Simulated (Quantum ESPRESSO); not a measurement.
# Electric field gradients in Rb2NaYBr6

```yaml
crystal:
  lattice:
    - [0.00000, 5.70873, 5.70873]
    - [5.70873, 0.00000, 5.70873]
    - [5.70873, 5.70873, 0.00000]
  atoms:
    - { symbol: Rb, position: [0.75000, 0.75000, 0.75000] }
    - { symbol: Rb, position: [0.25000, 0.25000, 0.25000] }
    - { symbol: Na, position: [0.50000, 0.50000, 0.50000] }
    - { symbol: Y, position: [0.00000, 0.00000, 0.00000] }
    - { symbol: Br, position: [0.75536, 0.24464, 0.24464] }
    - { symbol: Br, position: [0.24464, 0.75536, 0.75536] }
    - { symbol: Br, position: [0.24464, 0.75536, 0.24464] }
    - { symbol: Br, position: [0.75536, 0.24464, 0.75536] }
    - { symbol: Br, position: [0.24464, 0.24464, 0.75536] }
    - { symbol: Br, position: [0.75536, 0.75536, 0.24464] }
```
The geometry is a computed Materials Project entry, not a measured one. It is Rb2NaYBr6 in Fm-3m; whether this form has been observed was not checked. Stability against distortions was not tested. The run has no spin polarisation.

Computed: field gradients by a PBE PAW density (pw.x of a modified build of Quantum ESPRESSO, JTH datasets) with the all-electron reconstruction of Petrilli and co-workers, 30 Ha, k-mesh 4×4×4 through Γ.

| site | site symmetry | Vzz (10²¹ V/m²) | η_Q | ∣C_Q∣ (MHz) |
|---|---|---|---|---|
| Rb (atoms 1, 2) | -43m | 0 | – | 0 (⁸⁵Rb) |
| Na (atom 3) | m-3m | 0 | – | 0 (²³Na) |
| Y (atom 4) | m-3m | 0 | – | – |
| Br (atoms 5, 6, 7, 8, 9, 10) | 4mm | 9.28 | 0.00 | 70.3 (⁷⁹Br) |

Quadrupole moments taken as inputs (sizes, barn, from the tables of PySCF and pymatgen): ⁸⁵Rb 0.276, ²³Na 0.104, ⁷⁹Br 0.313.

Convention: |Vzz| is the largest principal value, η_Q = (Vxx − Vyy)/Vzz, |C_Q| = |eQVzz/h|. Cores are frozen. Against all-electron runs on small test molecules, this scheme's |Vzz| missed by −5 % on Br.
